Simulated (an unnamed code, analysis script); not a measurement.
# FeGe2: which texture of moments is lowest

Aim: rank collinear and non-collinear patterns of moments in one cell of FeGe2.

Main program and level: unnamed code; PBE, PAW set soft_1.

Experimental background.

“Frustration-induced diffusive scattering anomaly and dimension change in rm FeGe2” (2021, arxiv:2108.06882) quotes from earlier work for FeGe2, tetragonal Al2Cu type (bulk crystal): moment (ordered moment per Fe atom, in the basal plane) 1.2 μB [literature value quoted in the introduction; measurement temperature not given, exact …].

**1. Starting point**

Symmetry: I4/mcm, No. 140, tetragonal system. Conventional cell: a = 5.919 Å, b = 5.919 Å, c = 4.903 Å, α = 90.00°, β = 90.00°, γ = 90.00°. Nearest to Fe lie 2 Fe at 2.45 Å and 8 Ge at 2.55 Å. Nearest to Ge lie 4 Fe at 2.55 Å and 1 Ge at 2.59 Å. Farther neighbours are not listed.

The cell comes from the Materials Project, a database of computed structures, and the real compound, where it exists, may take another one.

The cell of this run holds 12 atoms, 4 of them with a starting moment; values «a cell» refer to the cell of the run in question.

**2. Two spin channels first**

The work starts on two spin channels, which tell the size of the moments.

The input, input.yaml:

```yaml
crystal:
  lattice:
    - [0.0, 0.0, -4.90280602]
    - [0.0, -5.9191131272, 0.0]
    - [-5.9191131272, 0.0, 0.0]
  atoms:
    - { symbol: Fe, position: [0.75, 0.5, 0.5], spin: 2.8 }
    - { symbol: Fe, position: [0.25, 0.0, 0.0], spin: 2.8 }
    - { symbol: Fe, position: [0.25, 0.5, 0.5], spin: 2.8 }
    - { symbol: Fe, position: [0.75, 0.0, 0.0], spin: 2.8 }
    - { symbol: Ge, position: [0.5, 0.34510739, 0.84510739] }
    - { symbol: Ge, position: [0.0, 0.84510739, 0.34510739] }
    - { symbol: Ge, position: [0.5, 0.15489261, 0.34510739] }
    - { symbol: Ge, position: [0.0, 0.65489261, 0.84510739] }
    - { symbol: Ge, position: [0.0, 0.34510739, 0.15489261] }
    - { symbol: Ge, position: [0.5, 0.84510739, 0.65489261] }
    - { symbol: Ge, position: [0.0, 0.15489261, 0.65489261] }
    - { symbol: Ge, position: [0.5, 0.65489261, 0.15489261] }
magnetization:
  spin_polarized: true
kpoints:
  mp_grid: { grid: [6, 4, 4] }
hamiltonian:
  xc: pbe
  pseudopotentials: { kind: paw, paw: { folder: soft_1 } }
scf:
  occupations: { method: fermi_dirac, width: 0.05 }
  max_iter: 120
  convergence: { dr2_threshold: 1.0e-08 }
  lower_state_search: "off"
output:
  write_density: true
  write_potential: true
  elf: true
  volumetric_format: npy
```

Started as:

```
$ dft run input.yaml --threads 2 --pin off --max-ram 5632MiB --backend cpu --events-out ev --progress --plain --runs-dir out
```

Numbers of over 12 decimals in the logs are rounded to 6 here.

Log:

```text
Engine: dft, aarch64-unknown-linux-gnu
Pseudopotentials: kind: paw
Pseudopotential: Fe, paw, valence charge 16, recommended cutoff 420 eV (normal), soft_1/Fe.paw
Pseudopotential: Ge, paw, valence charge 14, recommended cutoff 420 eV (normal), soft_1/Ge.paw
Functional definition: PBE
  parameter kappa = 0.804
  parameter beta = 0.066725
  exchange = pbe_x(kappa = kappa, mu = beta*pi^2/3)
  correlation = pbe_c(beta = beta)
Crystal: 12 atoms, lattice volume = 171.774 Å³
Basis set: ecut = 420 eV, 3357 PW (Γ)
Bands: 113, of which v1, the nominal top of the filled ones, is band 88 counted from 1 (87 counted from 0)
Symmetry: 32 space group operations
Space group: I4/mcm (ITA 140), of the structure as read, at distance tolerance 5.6e-5 Å
Magnetic group: BNS 140.541 (UNI 1201), of the structure as read, at distance tolerance 5.6e-5 Å
k-points: 24 of 96
Non-local potential: Fe, projectors of the file, l = 0: 3, l = 1: 2, l = 2: 3, l = 3: 1
Non-local potential: Ge, projectors of the file, l = 0: 2, l = 1: 2, l = 2: 3, l = 3: 1
PAW form: soft (Blöchl's): semilocal exchange-correlation on the pseudo side does not see the compensation charge
PAW one-centre angular grid: Fe, 590 points (default); XC on 64 Gauss nodes
PAW one-centre angular grid: Ge, 590 points (default); XC on 64 Gauss nodes
Initial density: superposition of atomic densities (chi_scale 0.1, normalization cell)
Starting moments: Σ|m| = 11.2 μB on 4 of 12 sites
Initial wavefunctions: pseudopotential atomic-orbital guess
Functional: x = pbe(κ = 0.804, μ = 0.219515), c = pbe(β = 0.066725)
SCF iter   1: F=—  HF=-52286.230752 eV  |F-HF|=—  |Δ(HF+E_count)|=         —  Δρ=1.36e-1 (↑3.05e-2 ↓1.36e-1)  dr2=4.82e1  dr2_m=8.64e0  M=4.836 μB ∫|m|=6.160 μB  β_m=0.30  ethr=3.10e-3  ⟨swp⟩=5.2  Hψ=17043  notcnv=0  defer=68
preconditioner: auto → Kerker (q_TF=auto, 2.739 Å⁻¹)  [metal: Δε(μ)=0.012 eV  Ē_g=19.028 eV  σ=0.050 eV  W_gap=0.06  n_scr=64 (ndim 8)  ℏωp=34.0 eV  f_vac=0.000  D(μ)=8.42/eV (n_scr^D=80)]
spin=Collinear: Kerker preconditioning applied to the charge; magnetization (m = ρ↑ − ρ↓) channel mixes plain (no charge-response kernel on spin).
SCF iter   2: F=—  HF=-52283.878508 eV  |F-HF|=—  |Δ(HF+E_count)|=    2.35e0  Δρ=7.36e-2 (↑7.36e-2 ↓2.35e-2)  dr2=6.93e0  dr2_m=2.01e0  M=6.251 μB ∫|m|=7.647 μB  β_m=0.30  ethr=3.10e-3  ⟨swp⟩=3.0  Hψ=11207  notcnv=0  defer=680
SCF iter   3: F=—  HF=-52283.081451 eV  |F-HF|=—  |Δ(HF+E_count)|=   7.97e-1  Δρ=3.91e-2 (↑3.34e-2 ↓3.91e-2)  dr2=4.17e0  dr2_m=1.66e0  M=5.538 μB ∫|m|=7.043 μB  β_m=0.30  ethr=3.10e-3  ⟨swp⟩=2.3  Hψ=7786  notcnv=0  defer=643
SCF iter   4: F=—  HF=-52282.410235 eV  |F-HF|=—  |Δ(HF+E_count)|=   6.71e-1  Δρ=2.19e-2 (↑2.19e-2 ↓1.34e-2)  dr2=3.34e-1  dr2_m=4.50e-1  M=5.922 μB ∫|m|=7.448 μB  β_m=1.00  ethr=2.37e-3  ⟨swp⟩=2.5  Hψ=6951  notcnv=0  defer=643
SCF iter   5: F=—  HF=-52282.483248 eV  |F-HF|=—  |Δ(HF+E_count)|=   7.30e-2  Δρ=8.50e-3 (↑8.50e-3 ↓3.35e-3)  dr2=1.29e-1  dr2_m=3.51e-2  M=5.555 μB ∫|m|=7.249 μB  β_m=0.30  ethr=1.90e-4  ⟨swp⟩=2.1  Hψ=10955  notcnv=0  defer=635
SCF iter   6: F=—  HF=-52282.491126 eV  |F-HF|=—  |Δ(HF+E_count)|=   7.88e-3  Δρ=7.16e-3 (↑7.16e-3 ↓5.31e-3)  dr2=1.52e-2  dr2_m=5.91e-2  M=5.386 μB ∫|m|=7.064 μB  β_m=0.30  ethr=7.31e-5  ⟨swp⟩=3.0  Hψ=9317  notcnv=0  defer=635
Mixer restart at iter 6: flushing history
spin-set hold released at iteration 6 (site moments contracting): the magnetisation degrees of freedom join the quasi-Newton model from the next iteration; the mixer history was flushed
SCF iter   7: F=—  HF=-52282.516964 eV  |F-HF|=—  |Δ(HF+E_count)|=   2.58e-2  Δρ=7.32e-3 (↑5.78e-3 ↓7.32e-3)  dr2=5.78e-3  dr2_m=6.62e-2  M=5.267 μB ∫|m|=6.909 μB  β_m=0.65  ethr=8.64e-6  ⟨swp⟩=2.0  Hψ=6989  notcnv=0  defer=635
SCF iter   8: F=—  HF=-52282.583635 eV  |F-HF|=—  |Δ(HF+E_count)|=   6.67e-2  Δρ=1.01e-2 (↑1.01e-2 ↓1.12e-3)  dr2=1.51e-1  dr2_m=4.49e-2  M=5.069 μB ∫|m|=6.578 μB  β_m=0.46  ethr=3.28e-6  ⟨swp⟩=2.5  Hψ=9765  notcnv=0  defer=635
SCF iter   9: F=—  HF=-52282.591375 eV  |F-HF|=—  |Δ(HF+E_count)|=   7.74e-3  Δρ=5.67e-3 (↑1.49e-3 ↓5.67e-3)  dr2=4.02e-2  dr2_m=1.97e-2  M=4.839 μB ∫|m|=6.229 μB  β_m=0.71  ethr=3.28e-6  ⟨swp⟩=2.4  Hψ=9979  notcnv=0  defer=641
SCF iter  10: F=—  HF=-52282.593737 eV  |F-HF|=—  |Δ(HF+E_count)|=   2.36e-3  Δρ=8.51e-4 (↑6.34e-4 ↓8.51e-4)  dr2=4.46e-4  dr2_m=7.61e-4  M=4.765 μB ∫|m|=6.037 μB  β_m=0.64  ethr=3.28e-6  ⟨swp⟩=2.1  Hψ=9810  notcnv=0  defer=633
SCF iter  11: F=—  HF=-52282.592912 eV  |F-HF|=—  |Δ(HF+E_count)|=   8.25e-4  Δρ=5.21e-4 (↑5.21e-4 ↓2.33e-4)  dr2=7.64e-4  dr2_m=4.04e-5  M=4.755 μB ∫|m|=6.004 μB  β_m=0.78  ethr=2.53e-7  ⟨swp⟩=2.0  Hψ=8681  notcnv=0  defer=633
SCF iter  12: F=—  HF=-52282.592904 eV  |F-HF|=—  |Δ(HF+E_count)|=   8.10e-6  Δρ=2.13e-4 (↑2.13e-4 ↓1.46e-4)  dr2=1.82e-4  dr2_m=3.24e-6  M=4.750 μB ∫|m|=5.990 μB  β_m=0.89  ethr=2.53e-7  ⟨swp⟩=1.5  Hψ=5184  notcnv=0  defer=633
SCF iter  13: F=—  HF=-52282.592891 eV  |F-HF|=—  |Δ(HF+E_count)|=   1.31e-5  Δρ=6.50e-5 (↑3.00e-5 ↓6.50e-5)  dr2=1.93e-5  dr2_m=5.86e-7  M=4.747 μB ∫|m|=5.984 μB  β_m=0.93  ethr=1.03e-7  ⟨swp⟩=2.0  Hψ=5618  notcnv=0  defer=633
SCF iter  14: F=—  HF=-52282.592882 eV  |F-HF|=—  |Δ(HF+E_count)|=   8.23e-6  Δρ=4.38e-5 (↑3.29e-5 ↓4.38e-5)  dr2=1.14e-5  dr2_m=6.76e-8  M=4.746 μB ∫|m|=5.983 μB  β_m=0.78  ethr=1.10e-8  ⟨swp⟩=1.0  Hψ=4789  notcnv=0  defer=633
SCF iter  15: F=—  HF=-52282.592885 eV  |F-HF|=—  |Δ(HF+E_count)|=   2.58e-6  Δρ=4.22e-6 (↑4.22e-6 ↓1.77e-6)  dr2=5.78e-8  dr2_m=6.65e-9  M=4.747 μB ∫|m|=5.983 μB  β_m=0.83  ethr=6.49e-9  ⟨swp⟩=2.0  Hψ=5439  notcnv=0  defer=633
SCF iter  16: F=-52282.592885 eV  HF=-52282.592885 eV  |F-HF|=1.65e-9  |Δ(HF+E_count)|=   2.87e-9  Δρ=6.76e-7 (↑6.76e-7 ↓5.66e-7)  dr2=2.84e-9  dr2_m=1.73e-10  M=4.747 μB ∫|m|=5.983 μB  ethr=5.68e-12  ⟨swp⟩=7.9  Hψ=21054  notcnv=0
SCF 1 converged in 16 iterations: F = -52282.592885 eV  dr2 = 2.84e-9
  greatest PAW one-centre occupation: 1.000 electrons in one spin orbital (limit 2), on the Fe atom at site 3 (counted from 0), in its partial waves of l = 1
SCF converged after 16 iterations
Magnetization: 4.7467 μB (90.3734 up, 85.6266 down)
Absolute magnetization: 5.9873 μB (∫|ρ↑−ρ↓|, with the PAW one-centre terms)
Spin contamination: 0.2311 ħ² per cell (⟨S²⟩ above its minimum at these occupations)
Per-site moments (μB) at R_I (Å): [(1.315560, 1.011203741625), (1.315560, 1.011203741625), (1.315560, 1.011203741625), (1.315560, 1.011203741625), (-0.039819, 1.052939), (-0.039819, 1.052939), (-0.039819, 1.052939), (-0.039819, 1.052939), (-0.039819, 1.052939), (-0.039819, 1.052939), (-0.039819, 1.052939), (-0.039819, 1.052939)]
Free energy (F): -52282.592885 eV
Harris-Foulkes:  -52282.592885 eV  (|F-HF|=1.65e-9)
Internal energy: -52282.552660 eV  (E = F + TS)
E sigma→0 (E₀):  -52282.572773 eV
Entropy (-TS):   -0.040224 eV (-3.352 meV/atom)
Fermi energy:    15.081551 eV
--- Per-component energies (eV) ---
  E_band       = -1555.640828
  E_kinetic    = 2081.472232
  E_local      = -23841.224487  (includes V_loc(G=0)·N_el)
  E_nonlocal   = 2895.681260
  E_hartree    = 11017.352522
  E_xc         = -1024.034780
  E_vxc        = -1100.648795  (∫ρ·V_xc dr)
  E_paw        = -21630.146671  (= ΣΔE_a)
  E_vpaw       = -3625.616867  (= ΣTr[D̂ρ^β])
  E_aug_tail   = -0.004099  (compensation charges beyond the density's cutoff)
  E_ewald      = -21781.648637
  E_smearing   = -0.040224  (= −TS)
  E_closure    = 0.000000  (closes the sum)
  Σ components = -52282.592885   (vs F -52282.592885, Δ=0.00e0)
--- Band table (eV; the first three rows and the last of 48) ---
  k-point 0 ↑: bands = [... 84 lower, 13.8600, 13.8851, 13.8851, 13.9643, 13.9643, 15.1294, 15.1919, 15.1919, ... 21 higher]
  k-point 1 ↑: bands = [... 84 lower, 13.9032, 13.9329, 13.9486, 14.0700, 14.4356, 14.9624, 15.0354, 15.1303, ... 21 higher]
  k-point 2 ↑: bands = [... 84 lower, 13.9204, 13.9204, 13.9302, 13.9302, 14.7631, 14.7631, 15.0415, 15.0415, ... 21 higher]
  k-point 23 ↓: bands = [... 84 lower, 14.7209, 14.7209, 14.7209, 14.7209, 16.5292, 16.5292, 16.5292, 16.5292, ... 21 higher]
```

It took 58 s on 2 threads of Arm Neoverse V1, shared host; peak memory 0.91 GiB.

Spin moment in the atom's sphere by atom:

```csv
atom,spin moment in the atom's sphere (μB)
Fe1,1.32
Fe2,1.32
Fe3,1.32
Fe4,1.32
Ge5,-0.04
Ge6,-0.04
Ge7,-0.04
Ge8,-0.04
Ge9,-0.04
Ge10,-0.04
Ge11,-0.04
Ge12,-0.04
```

Tables count atoms from 1; parts of the log count from 0.

The run ends ferromagnetic, with a net moment of 4.75 μB a cell. Only this order was typed.

Spin density in the bc plane at fractional x = 0.000, with atoms of Ge within 0.2 Å of it.

Ten even steps from '0' (-1.80 × 1e-2 e/Å³) to '9' (-0.14 × 1e-2 e/Å³), each cell a mean:
```
9865688889961159
7445899889883047
3014899879895345
2146788634777675
5799645520158997
8979414642258998
8997104897557998
7885237989635787
7887557998303898
8999744576206889
7999630145437988
5788753146767763
3555798668986300
6521788989997423
9720499988986568
8942378878864479
```
Columns run along b (5.9 Å), rows up along c (5.9 Å). Atoms in or near the plane, at fractional coordinates: Ge at (0.85, 0.35), Ge at (0.65, 0.85), Ge at (0.35, 0.15), Ge at (0.15, 0.65).

Valence density in the bc plane at fractional x = 0.000, with atoms of Ge within 0.2 Å of it. It is the smooth field of the valence electrons, not physical close to the nuclei.

Ten steps, logarithmic in the rise over the least value, from '0' (0 e/Å³) to '9' (33 e/Å³), each cell a mean:
```
1000000012431101
0000000016983100
0111000026984100
1243100014652000
1587310011210000
2698410001000000
1465210000000000
1121100110000111
1000000110012431
1000000000125983
1000011100026994
0000243100014652
0001588310001221
0002699410000010
0011466210000000
1001121111110001
```
Columns run along b (5.9 Å), rows up along c (5.9 Å). Atoms in or near the plane, at fractional coordinates: Ge at (0.85, 0.35), Ge at (0.65, 0.85), Ge at (0.35, 0.15), Ge at (0.15, 0.65).

ELF in the bc plane at fractional x = 0.000, with atoms of Ge within 0.2 Å of it. It is the smooth field of the valence electrons, not physical close to the nuclei.

Ten even steps from '0' (0.13) to '9' (0.70), each cell a mean:
```
3344335885346643
4553102562214653
6764200351413544
6533321354124323
5221343466543103
5142365456641004
7312575334432247
9755664323455569
9743343333665347
6400245434662214
5201356654551423
5213434652243125
5344211451024566
4465142352002566
3466412576212443
2356556897555533
```
Columns run along b (5.9 Å), rows up along c (5.9 Å). Atoms in or near the plane, at fractional coordinates: Ge at (0.85, 0.35), Ge at (0.65, 0.85), Ge at (0.35, 0.15), Ge at (0.15, 0.65).

**3. Denser mesh**

Levels at the Fermi energy are partly filled, so moments and energy differences can hang on the k-mesh, and the state is solved again on a denser one.

input.yaml, the sections that differ from step 2:

```yaml
crystal:
  lattice:
    - [0.0, 0.0, -4.90280602]
    - [0.0, -5.9191131272, 0.0]
    - [-5.9191131272, 0.0, 0.0]
  atoms:
    - { symbol: Fe, position: [0.75, 0.5, 0.5], spin: 1.32 }
    - { symbol: Fe, position: [0.25, 0.0, 0.0], spin: 1.32 }
    - { symbol: Fe, position: [0.25, 0.5, 0.5], spin: 1.32 }
    - { symbol: Fe, position: [0.75, 0.0, 0.0], spin: 1.32 }
    - { symbol: Ge, position: [0.5, 0.34510739, 0.84510739] }
    - { symbol: Ge, position: [0.0, 0.84510739, 0.34510739] }
    - { symbol: Ge, position: [0.5, 0.15489261, 0.34510739] }
    - { symbol: Ge, position: [0.0, 0.65489261, 0.84510739] }
    - { symbol: Ge, position: [0.0, 0.34510739, 0.15489261] }
    - { symbol: Ge, position: [0.5, 0.84510739, 0.65489261] }
    - { symbol: Ge, position: [0.0, 0.15489261, 0.65489261] }
    - { symbol: Ge, position: [0.5, 0.65489261, 0.15489261] }
kpoints:
  mp_grid: { grid: [8, 7, 7] }
basis:
  ecutwfc: 420.0
checkpoint:
  read: start
  write: ck
  compress: false
  write_wavefunctions: false
  write_every: 100000
# magnetization, hamiltonian, scf: as in step 2
# output: removed
```

Started as:

```
$ dft run input.yaml --threads 4 --pin off --max-ram 11264MiB --backend cpu --events-out ev --progress --plain --runs-dir out
```

Log:

```text
[...]
Free energy (F): -52282.593841 eV
[...]
Internal energy: -52282.546494 eV  (E = F + TS)
E sigma→0 (E₀):  -52282.570167 eV
Entropy (-TS):   -0.047347 eV (-3.946 meV/atom)
Fermi energy:    15.088703 eV
[...]
[key lines of the parts left out:]
SCF converged after 10 iterations
Magnetization: 4.8942 μB (90.4471 up, 85.5529 down)
```

Wall time 39 s (4 threads); peak memory 1.5 GiB; 2.4 min of CPU time.

Spin moment in the atom's sphere by atom:

```csv
atom,spin moment in the atom's sphere (μB)
Fe1,1.35
Fe2,1.35
Fe3,1.35
Fe4,1.35
Ge5,-0.04
Ge6,-0.04
Ge7,-0.04
Ge8,-0.04
Ge9,-0.04
Ge10,-0.04
Ge11,-0.04
Ge12,-0.04
```

The run ends ferromagnetic, with a net moment of 4.89 μB a cell, against 4.75 μB on the first mesh.

Signs and angles in the names of the patterns follow the order of the magnetic atoms in the input, which need not be their order in space.

In the spinor runs that follow the search for lower states is off.

**4. Start: ferro**

The parallel pattern comes first.

input.yaml, the sections that differ from step 3:

```yaml
crystal:
  lattice:
    - [0.0, 0.0, -4.90280602]
    - [0.0, -5.9191131272, 0.0]
    - [-5.9191131272, 0.0, 0.0]
  atoms:
    - { symbol: Fe, position: [0.75, 0.5, 0.5], spin: 1.35, spin_axis: [0.0, 0.0, 1.0] }
    - { symbol: Fe, position: [0.25, 0.0, 0.0], spin: 1.35, spin_axis: [0.0, 0.0, 1.0] }
    - { symbol: Fe, position: [0.25, 0.5, 0.5], spin: 1.35, spin_axis: [0.0, 0.0, 1.0] }
    - { symbol: Fe, position: [0.75, 0.0, 0.0], spin: 1.35, spin_axis: [0.0, 0.0, 1.0] }
    - { symbol: Ge, position: [0.5, 0.34510739, 0.84510739] }
    - { symbol: Ge, position: [0.0, 0.84510739, 0.34510739] }
    - { symbol: Ge, position: [0.5, 0.15489261, 0.34510739] }
    - { symbol: Ge, position: [0.0, 0.65489261, 0.84510739] }
    - { symbol: Ge, position: [0.0, 0.34510739, 0.15489261] }
    - { symbol: Ge, position: [0.5, 0.84510739, 0.65489261] }
    - { symbol: Ge, position: [0.0, 0.15489261, 0.65489261] }
    - { symbol: Ge, position: [0.5, 0.65489261, 0.15489261] }
magnetization:
  noncollinear: true
# kpoints, hamiltonian, scf, basis: as in step 3
# checkpoint: removed
```

Started as:

```
$ dft run input.yaml --threads 2 --pin off --max-ram 5632MiB --backend cpu --events-out ev --progress --plain --runs-dir out
```

Log:

```text
[...]
Crystal: 12 atoms, lattice volume = 171.774 Å³
Basis set: ecut = 420 eV, 3357 PW (Γ)
Bands: 212, of which v1, the nominal top of the filled ones, is band 176 counted from 1 (175 counted from 0)
Symmetry: 32 space group operations + 32 with time reversal
Moments: of one size on atoms that these operations exchange, one fixing the others by the rotation that the starting moments gave each, and all in one plane where the starting moments lie in one or along one axis (crystal.symmetry.detect: false holds none)
k-points: 50 of 392
[...]
Starting moments: Σ|m| = 5.4 μB on 4 of 12 sites
[...]
SCF iter   1: F=—  HF=-52288.930394 eV  |F-HF|=—  |Δ(HF+E_count)|=         —  Δρ=1.62e-1  dr2=7.35e1  dr2_m=2.21e0  ethr=3.10e-3  |M|=2.21e0 ∫|m|=2.85e0 μB  |m|>n=0.0e0 m-floor=0.0e0 τ_xc=0.0e0  β_m=0.30  ⟨swp⟩=4.8  Hψ=33015  notcnv=0  defer=239
[...]
spin=Noncollinear: Kerker preconditioning applied to the charge; magnetization (m_x, m_y, m_z) channels mix plain (no charge-response kernel on spin).
SCF iter   2: F=—  HF=-52285.573278 eV  |F-HF|=—  |Δ(HF+E_count)|=    3.36e0  Δρ=1.21e-1  dr2=1.57e1  dr2_m=1.92e-1  ethr=3.10e-3  |M|=4.29e0 ∫|m|=4.94e0 μB  |m|>n=0.0e0 m-floor=0.0e0 τ_xc=0.0e0  β_m=1.00  ⟨swp⟩=3.0  Hψ=22278  notcnv=0  defer=1132
[...]
SCF iter  18: F=-52282.593841 eV  HF=-52282.593841 eV  |F-HF|=1.80e-9  |Δ(HF+E_count)|=   2.93e-9  Δρ=1.06e-6  dr2=2.75e-9  dr2_m=2.69e-10  ethr=5.68e-12  |M|=4.89e0 ∫|m|=6.15e0 μB  |m|>n=0.0e0 m-floor=0.0e0 τ_xc=0.0e0  ⟨swp⟩=2.0  Hψ=29426  notcnv=0
SCF 1 converged in 18 iterations: F = -52282.593841 eV  dr2 = 2.75e-9
[...]
SCF converged after 18 iterations
Stability not checked: this state was not tested for a lower state beside it, because this non-collinear magnet's GGA is evaluated by the locally collinear projection, under which the energy is not smooth in the magnetisation (locally_collinear_gga; see scf.lower_state_search)
Magnetization: |M| = 4.8941 μB,  M = (+0.0000, +0.0000, +4.8941) μB
Absolute magnetization: 6.1517 μB (∫|m|, with the PAW one-centre terms)
Moment direction: held on its axis by an average over the rotations of spin about it
  site 0: m = (+0.0000, +0.0000, +1.3529) μB, |m| = 1.3529 μB  (R = 1.01 Å)
  site 1: m = (+0.0000, +0.0000, +1.3529) μB, |m| = 1.3529 μB  (R = 1.01 Å)
  site 2: m = (+0.0000, +0.0000, +1.3529) μB, |m| = 1.3529 μB  (R = 1.01 Å)
  site 3: m = (+0.0000, +0.0000, +1.3529) μB, |m| = 1.3529 μB  (R = 1.01 Å)
  site 4: m = (+0.0000, +0.0000, -0.0408) μB, |m| = 0.0408 μB  (R = 1.05 Å)
  site 5: m = (+0.0000, +0.0000, -0.0408) μB, |m| = 0.0408 μB  (R = 1.05 Å)
  site 6: m = (+0.0000, +0.0000, -0.0408) μB, |m| = 0.0408 μB  (R = 1.05 Å)
  site 7: m = (+0.0000, +0.0000, -0.0408) μB, |m| = 0.0408 μB  (R = 1.05 Å)
  site 8: m = (+0.0000, +0.0000, -0.0408) μB, |m| = 0.0408 μB  (R = 1.05 Å)
  site 9: m = (+0.0000, +0.0000, -0.0408) μB, |m| = 0.0408 μB  (R = 1.05 Å)
  site 10: m = (+0.0000, +0.0000, -0.0408) μB, |m| = 0.0408 μB  (R = 1.05 Å)
  site 11: m = (+0.0000, +0.0000, -0.0408) μB, |m| = 0.0408 μB  (R = 1.05 Å)
Free energy (F): -52282.593841 eV
[...]
Internal energy: -52282.546494 eV  (E = F + TS)
E sigma→0 (E₀):  -52282.570167 eV
Entropy (-TS):   -0.047347 eV (-3.946 meV/atom)
Fermi energy:    15.088709 eV
[...]
```

Wall time 9.3 min (2 threads); peak memory 3 GiB.

It ends ferromagnetic; the largest site carries 1.35 μB.

Spin moment in the atom's sphere by atom:

```csv
atom,x (μB),y (μB),z (μB),size
Fe1,0.00,0.00,1.35,1.35
Fe2,0.00,0.00,1.35,1.35
Fe3,0.00,0.00,1.35,1.35
Fe4,0.00,0.00,1.35,1.35
Ge5,0.00,0.00,-0.04,0.04
Ge6,0.00,0.00,-0.04,0.04
Ge7,0.00,0.00,-0.04,0.04
Ge8,0.00,0.00,-0.04,0.04
Ge9,0.00,0.00,-0.04,0.04
Ge10,0.00,0.00,-0.04,0.04
Ge11,0.00,0.00,-0.04,0.04
Ge12,0.00,0.00,-0.04,0.04
```

(Continued in part 2 of 2.)

[Logs and program files are shortened in this print: banners, set-up blocks, solver, clock and traceback lines can be left out without a mark of their own.]

[Logs are printed without paths, hosts, clocks, repeated set-up lines and the standing remarks that a program may print on its own settings, such as how far it seeks lower states.]

[Hosts, paths, dates, database ids (printed as entryN), source tags and the programs' standing remarks are cut or masked in the printed files.]
